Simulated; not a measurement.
# Bethe-Salpeter calculation for WSeS (P-3m1)

Wanted: the optical gap of WSeS (P-3m1), as against its quasiparticle gap.

Calculated with an electronic-structure code; G0W0 and the Bethe-Salpeter equation on LDA, plane waves, PAW.

## 1. Set-up

It takes space group P-3m1 (No. 164, trigonal). The conventional cell has a = 3.248 Å, b = 3.248 Å, c = 13.459 Å, α = 90.00°, β = 90.00°, γ = 120.00°. Nearest to W lie 3 S at 2.42 Å and 3 Se at 2.53 Å. Se has 3 W at 2.53 Å nearest. S has 3 W at 2.42 Å nearest. Farther neighbours and most contacts between anions are not listed.

The cell and positions are those that the Materials Project relaxed with its own functionals (PBE, PBE+U or r2SCAN), kept fixed. Spin-orbit coupling is left out unless a step names it.

## 2. G0W0 for the gap opening

G0W0 replaces the xc potential by the self-energy, built once from these orbitals. Only a window of levels is corrected, while the sums run over the empty bands that the input names. This step takes hard PAW files.

This step: G0W0 on LDA, plane waves, PAW.

The input, input.yaml:

```yaml
crystal:
  lattice:
    - [3.2481130316, 0.0, 0.0]
    - [-1.6240565158, 2.8129483997, 0.0]
    - [0.0, 0.0, 13.4587627587]
  atoms:
    - { symbol: W, position: [0.33333333, 0.66666667, 0.25684664] }
    - { symbol: W, position: [0.66666667, 0.33333333, 0.74315336] }
    - { symbol: Se, position: [0.33333333, 0.66666667, 0.86927589] }
    - { symbol: Se, position: [0.66666667, 0.33333333, 0.13072411] }
    - { symbol: S, position: [0.66666667, 0.33333333, 0.37023793] }
    - { symbol: S, position: [0.33333333, 0.66666667, 0.62976207] }
kpoints:
  mp_grid: { grid: [9, 9, 2] }
hamiltonian:
  xc: lda
  pseudopotentials: { kind: paw, source: dft }
scf:
  occupations: { method: fixed }
gw:
  n_empty_bands: 1238
  ecut_chi: 270.0
  qp_bands: [v2, c2]
  qp_kpoints: band_edges
  screening: { model: contour_deformation }
```

Command:

```console
> dft run input.yaml --threads 4 --pin off --max-ram 138240MiB --backend cuda --events-out ev --progress --plain --runs-dir out --devices 1 --max-vram 26GiB
```

Numbers of over 12 decimals in the logs are rounded to 6 here.

Log:

```text
GPUs: using 1 of 1 available (devices: 1).
Engine: dft, x86_64-unknown-linux-gnu
Pseudopotentials: kind: paw
Pseudopotential: W, paw, valence charge 28, recommended cutoff 760 eV (normal), W.paw
Pseudopotential: Se, paw, valence charge 16, recommended cutoff 580 eV (normal), Se.paw
Pseudopotential: S, paw, valence charge 6, recommended cutoff 510 eV (normal), S.paw
Functional definition: SPW92
  exchange = slater_x
  correlation = pw_c
device memory: the entry about to start is reckoned to put 4.3 GiB on a device that reports 72.9 GiB free (of which the cap on the GPU budget leaves the run 26.0 GiB)
GPU FFT provider: cuFFT
GPU libraries: cuBLAS 13.8.2, cuFFT 12.4.0, cuSOLVER 12.3.4
Crystal: 6 atoms, lattice volume = 122.970 Å³
Basis set: ecut = 760 eV, 5875 PW (Γ)
Bands: 60, of which v1, the nominal top of the filled ones, is band 50 counted from 1 (49 counted from 0)
Symmetry: 12 space group operations
Space group: P-3m1 (ITA 164), of the structure as read, at distance tolerance 5.0e-5 Å
k-points: 24 of 162
Non-local potential: W, projectors of the file, l = 0: 3, l = 1: 3, l = 2: 2, l = 3: 3
Non-local potential: Se, projectors of the file, l = 0: 2, l = 1: 2, l = 2: 3, l = 3: 1
Non-local potential: S, projectors of the file, l = 0: 2, l = 1: 2, l = 2: 2
PAW form: soft (Blöchl's): semilocal exchange-correlation on the pseudo side does not see the compensation charge
PAW frozen core: W, regenerated for the run's functional, and the local potential with it (the file was generated under x = pbe(κ = 0.804, μ = 0.219515), c = pbe(β = 0.066725))
[...]
gw.qp_kpoints: band_edges: 18 of 24 stored k-points solved, in 1 pass; an edge of the gap read off the rows below is read off those points alone
    valence top: of the k-points left out ik 16 came nearest to being solved in a further pass, in band 50 (counted from 1, as in the quasiparticle table): it holds the edge there only if its correction is more favourable than any solved in that band by at least 0.826 eV; those differ by 0.100 eV
    conduction bottom: of the k-points left out ik 15 came nearest to being solved in a further pass, in band 51 (counted from 1, as in the quasiparticle table): it holds the edge there only if its correction is more favourable than any solved in that band by at least 0.537 eV; those differ by 0.057 eV
    ik  band        ε_KS         Σx   Σc(E_QP)       V_xc       Z   E_QP_lin       E_QP  E_QP is
     0    49     11.5375   -17.7429     0.6056   -16.8732  0.7432    11.2723    11.2735  root
     0    50     12.4081   -19.1941     0.1841   -18.7444  0.7458    12.1417    12.1425  root
     0    51     14.8723   -13.8294    -4.5461   -18.6208  0.7477    15.1188    15.1177  root
     0    52     14.8723   -13.8294    -4.5461   -18.6208  0.7477    15.1188    15.1177  root
     1    49     11.9280   -18.6776     0.3350   -18.0867  0.7472    11.6713    11.6721  root
     1    50     12.2955   -18.9107     0.3847   -18.2236  0.7461    11.9920    11.9930  root
     1    51     14.8703   -13.8193    -4.5431   -18.6058  0.7472    15.1149    15.1137  root
     1    52     14.8703   -13.8193    -4.5431   -18.6058  0.7472    15.1149    15.1137  root
[...]
23    49     11.8972   -18.4541     0.0337   -18.2073  0.7513    11.6836    11.6840  root
    23    50     11.9588   -18.6780     0.0144   -18.4502  0.7506    11.7449    11.7454  root
    23    51     13.6028   -15.7109    -4.1288   -20.0778  0.7452    13.8417    13.8409  root
    23    52     13.6028   -15.7109    -4.1288   -20.0778  0.7452    13.8417    13.8409  root
[key lines of the parts left out:]
SCF converged after 11 iterations
Free energy (F): -47759.900645 eV
Fermi energy:    12.408055 eV
```

It took 8.6 min on 1 × NVIDIA H100 80GB HBM3 (shared by 3 runs) with 4 threads of AMD EPYC 7R13 (Zen 3), shared host; peak memory 12 GiB; 17 min of CPU time.

The column dr2 measures how far the density is from self-consistency, as an energy; F and HF (Harris–Foulkes) agree once it is small.

Numbers from this step:

```
bands summed                                 : 1288
RPA ε∞ on this mesh (eigenvalues)            : 5.044, 13.55, 13.55
plane waves in the screening matrix          : 1279
q-points in the mesh                         : 162
G0W0 gap on the mesh                         : 1.595 eV
k of the valence top                         : 0, 0, 0
k of the conduction bottom                   : 0.1111, 0.2222, 0
starting gap on the mesh                     : 1.130 eV
Z at the valence top                         : 0.7458
Z at the conduction bottom                   : 0.7610
least direct G0W0 gap on the computed points : 2.058 eV
```

The gap on the mesh goes from 1.13 eV to 1.60 eV, a correction of +0.47 eV. Between the two edge states, bare exchange in place of the xc potential would open the gap by 4.69 eV, and correlation takes back 4.22 eV.

The least gap on the mesh changes by +0.466 eV and the levels at the start's least direct gap part by 0.450 eV; the latter is taken as a rigid shift (scissors) of the empty bands in the next step. The G0W0 run used hard PAW files, the next step PAW set soft_1.

## 3. Excitons and spectrum

Optical absorption needs the electron-hole interaction, solved here in a basis of vertical transitions on the mesh. The screening is rebuilt for this mesh, statically, with 199 empty bands and 150 eV, which need not match the G0W0 run that gave the shift.

This step: Bethe-Salpeter equation with static RPA screening on LDA, plane waves, PAW; PAW set soft_1.

input.yaml, the sections that differ from step 2:

```yaml
kpoints:
  mp_grid: { grid: [12, 12, 2] }
hamiltonian:
  xc: lda
  pseudopotentials: { kind: paw, paw: { folder: soft_1 }, xc_functional: pbe }
gw:
  n_empty_bands: 199
  ecut_chi: 150
  qp_bands: [v1, c1]
  qp_kpoints: []
  bse:
    transition_bands: [v8, c6]
    qp_source: scissors
    spin: both
    broadening: 0.15
    e_max: 6
    de: 0.05
    n_excitons: 12
    scissors: 0.45
# crystal, scf: as in step 2
```

Log:

```text
GPUs: using 1 of 1 available (devices: 1).
[...]
GPU FFT provider: cuFFT
GPU libraries: cuBLAS 13.8.2, cuFFT 12.4.0, cuSOLVER 12.3.4
Crystal: 6 atoms, lattice volume = 122.970 Å³
Basis set: ecut = 420 eV, 2457 PW (Γ)
Bands: 44, of which v1, the nominal top of the filled ones, is band 36 counted from 1 (35 counted from 0)
[... 1 set-up line left out ...]
[...]
k-points: 38 of 288
[...]
GPU buffer pool allocated for 51840 grid points (all kernels)
[...]
SCF iter   1: F=—  HF=-32772.542002 eV  |F-HF|=—  |Δ(HF+E_count)|=         —  Δρ=3.65e-2  dr2=5.98e0  ethr=3.10e-3  ⟨swp⟩=4.6  Hψ=5883  notcnv=0  defer=176
[...]
SCF iter  10: F=-32771.366805 eV  HF=-32771.366805 eV  |F-HF|=2.52e-9  |Δ(HF+E_count)|=   8.60e-8  Δρ=3.16e-6  dr2=1.03e-8  ethr=1.39e-10  ⟨swp⟩=8.5  Hψ=6607  notcnv=0
SCF 1 converged in 10 iterations: F = -32771.366805 eV  dr2 = 1.03e-8
[...]
NSCF: frozen V_eff on 38 k-points, pencils in batches of 32, up to order 176
[...]
NSCF: frozen V_eff on 38 k-points
G₀W₀ screening: q 1/38
[... further progress lines ...]
BSE kernel: spin channel 1/2
BSE solve: spin channel 1/2
BSE kernel: spin channel 2/2
BSE solve: spin channel 2/2
SCF converged after 10 iterations
Free energy (F): -32771.366805 eV
[...]
Internal energy: -32771.366805 eV  (E = F + TS)
E sigma→0 (E₀):  -32771.366805 eV
Fermi energy:    10.555605 eV
[...]
--- Band table (eV; the first three rows and the last of 38) ---
  k-point 0: bands = [... 32 lower, 8.7954, 8.8372, 9.6851, 10.5556, 13.0184, 13.0184, 13.0320, 13.0320, ... 4 higher]
  k-point 1: bands = [... 32 lower, 8.7884, 8.7884, 10.0759, 10.4426, 13.0165, 13.0165, 13.0316, 13.0316, ... 4 higher]
  k-point 2: bands = [... 32 lower, 8.7209, 9.1799, 9.6985, 10.4055, 12.8094, 12.8644, 12.9107, 13.0484, ... 4 higher]
  k-point 37: bands = [... 32 lower, 7.8327, 7.8327, 10.0434, 10.1050, 11.7501, 11.7501, 13.0983, 13.2140, ... 4 higher]
--- G₀W₀: static screening alone, 288 q-points, 199 empty bands' worth ---
[...]
bands read: the sum over 235 bands ends inside a degenerate multiplet in 1 slot, whose members it reads at an even weight; the widest, k=1: bands 235 to 236 (counted from 1) at 1/2 each
  no quasiparticle row is asked (gw.qp_kpoints: []): no self-energy is formed
--- BSE, the full Hamiltonian: transition bands 29..42 (1-based), QP source scissors Δ = 0.4500 eV, η = 0.1500 eV ---
  direct gap over the transition bands E_g = 2.0588 eV
  independent-particle ε₂ (isotropic): the first peak in photon energy that reaches 0.5 of the largest value on the photon grid stands at 2.7000 eV
  singlet: D = 13830 transitions (at most N_k N_v N_c = 288·9·6), matrices of 255.03 MB by symmetry, their asymmetry as assembled 1.29e-13
    solver: dense (13830 poles)
    ε₂ (isotropic): the first peak in photon energy that reaches 0.5 of the largest value on the photon grid stands at 2.9500 eV
    lowest excitons Ω (binding E_g − Ω): Ω1 = 1.9246 eV (0.1343 eV) Ω2 = 1.9246 eV (0.1343 eV) Ω3 = 1.9246 eV (0.1343 eV)
  triplet (exchange-off; dark — its exciton energies are the physical product): D = 13830 transitions (at most N_k N_v N_c = 288·9·6), matrices of 255.03 MB by symmetry, their asymmetry as assembled 1.30e-13
    solver: dense (13830 poles)
[...]
```

Run time: 2.9 min. Hardware: 1 × NVIDIA H100 80GB HBM3 (shared by 3 runs) with 4 threads; peak memory 4.2 GiB.

bse_excitons_triplet.tsv:

```text
# bse excitons: channel = triplet (dark — its exciton energies are the physical product), n_excitons = 12 (ranked ascending in energy_ev)
# transition_bands = [29, 42] (1-based inclusive; [v8, c6]), kernel dimension D = 13830 (at most N_k N_v N_c = 288 x 9 x 6), memory of the matrices that symmetry leaves = 255027648 bytes
# qp_source = scissors, shift_ev = 0.450000
# broadening_ev = 0.150000
# hamiltonian = full (excitation and de-excitation coupled)
# exchange_cutoff = none
# solver = dense
# direct_gap_ev = 2.058837
# matrix_asymmetry = 1.299964e-13
# rank	energy_ev	weight_ang2	binding_ev
1	1.909409	3.209876e1	0.149428
2	1.909409	3.209876e1	0.149428
3	1.909426	0.000000e0	0.149411
4	1.909426	0.000000e0	0.149411
5	1.996080	2.319639e0	0.062757
6	1.996080	2.319639e0	0.062757
7	1.996088	0.000000e0	0.062749
8	1.996088	0.000000e0	0.062749
9	2.035115	0.000000e0	0.023722
10	2.035115	0.000000e0	0.023722
11	2.035138	5.988509e0	0.023699
12	2.035138	5.988509e0	0.023699
```

Numbers from this step:

- RPA ε∞ on this mesh (eigenvalues): 5.044, 13.47, 13.47
- lowest singlet exciton: 1.925 eV
- binding of the lowest state below the direct gap: 0.1343 eV
- first strong exciton (over a fiftieth of the strongest listed): 1.925 eV
- direct gap of the transition levels: 2.059 eV
- transitions in the window: 13830
- lowest triplet exciton: 1.909 eV
- triplet binding: 0.1494 eV

The binding is 0.93 times the screened Coulomb term of one mesh cell (0.14 eV), so it is not shown settled. The estimate is rough where screening is anisotropic.

The lowest singlet stands at 1.925 eV, 0.134 eV under the least direct gap on its mesh.

Singlet. Exciton lines, with heights relative to the strongest:

```tsv
position (eV)	lines merged	label	weight, relative
1.925	4	binding 0.134 eV	100
1.997	4	binding 0.061 eV	8.9
2.039	4	binding 0.020 eV	24
```

Labels count from the least direct gap. A state built on deeper or higher bands can be bound though it lies near or above that gap.

The ε₂ has structure finer than the step of the table below, so its rows give means over 0.5 eV, whole bins alone (the curve runs from 0 to 6 eV). Peaks (eV: height): BSE xx=yy 2.95: 20.9; BSE zz 3.35: 3.30; no interaction, no local fields xx=yy 3.50: 19.1; no interaction, no local fields zz 4.95: 7.19.

Lorentzian half-width 0.15 eV; transition window only. Limits: finite bands, cutoff and mesh; no spin-orbit coupling; exciton not shown settled in the k mesh. The ε₂ by photon energy; means over each step:

```tsv
photon energy (eV)	BSE xx=yy	BSE zz	no interaction, no local fields xx=yy	no interaction, no local fields zz
0.5	0.176	0.0198	0.125	0.0233
1.0	0.455	0.0462	0.305	0.0520
1.5	1.40	0.0949	0.730	0.0967
2.0	5.55	0.255	3.19	0.196
2.5	13.3	1.26	7.96	0.722
3.0	19.5	2.88	14.6	2.18
3.5	17.1	2.59	18.0	3.62
4.0	13.8	2.07	15.3	3.70
4.5	12.2	1.72	14.1	5.26
5.0	7.83	1.64	11.8	6.35
5.5	6.32	1.26	8.17	5.94
```

## 4. Summary of results

| Quantity | Value |
| --- | --- |
| direct gap of the transition levels | 2.059 eV |
| lowest singlet exciton | 1.925 eV (not shown settled in the k mesh) |
| binding of the lowest state below the direct gap | 0.134 eV (not shown settled in the k mesh) |
| first strong exciton (over a fiftieth of the strongest listed) | 1.925 eV (not shown settled in the k mesh) |
| lowest triplet exciton | 1.909 eV (not shown settled in the k mesh) |
| BSE settings | 12×12×2 mesh, bands v8 to c6, scissors 0.45 eV, screening to 150 eV, broadening 0.15 eV |
| known limits | not at the basis limit; no spin-orbit coupling |

**Reading.** The lowest singlet lies at 1.925 eV, 0.134 eV below the direct gap of 2.059 eV and is bright. The lowest triplet lies 15 meV below the lowest singlet; electron-hole exchange lifts the singlet. Averaged over the axes and within the window, the tallest peak of ε₂ lies at 3.5 eV without the electron-hole interaction and at 3.0 eV with it (not always the same feature), and its height goes from 14 to 15; the share of the area under ε₂ that lies below the direct gap goes from 3 % (broadening alone) to 5 %. One cell of this mesh carries a screened Coulomb term of about 0.14 eV (Madelung constant of a cube times e² over ε∞ and the supercell's size, a rough estimate for this lattice), and the binding is 0.93 times that, so much of it may be the mesh's own, and it is not shown settled. A rigid shift treats all transitions alike. In the G0W0 table the openings from the upper filled bands to the empty bands at the same k run from +0.42 to +0.56 eV (median +0.48), where the shift is +0.45 eV, so peaks stand off by such differences. Screening is static and electronic alone, with no phonons, and the spectrum holds only transitions inside the band window. The many-body steps are scalar-relativistic: spin-orbit coupling is not in them.

[Paths, hosts, dates, memory and timing lines, banners, echoed tables and standing remarks are left out of the program output.]

[Logs are printed without paths, hosts, clocks, repeated set-up lines and the standing remarks that a program may print on its own settings, such as how far it seeks lower states.]

[Runs of the session that timed out or met a known fault of the program may be left out.]

[Cells called generated may have been cut or substituted from an entry of the Crystallography Open Database or the Materials Project.]

[Hosts, paths, dates, database ids (printed as entryN), source tags and the programs' standing remarks are cut or masked in the printed files.]
